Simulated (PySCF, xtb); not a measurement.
Zn(Br)(GeH3) (BrGeH3Zn), SMILES [GeH3][Zn][Br].

GFN2-xTB (xtb) at its own geometry gives an orbital gap of 5.89 eV and a dipole moment of 4.61 D.

Geometry: PBE-D3(BJ)/def2-SVP.

Task: What does B3LYP/def2-TZVPD in PySCF give? (The exact figures need the calculation; the answer reports its results.)

Result: gap 6.56 eV (levels -7.95 and -1.39 eV), dipole 1.94 D.
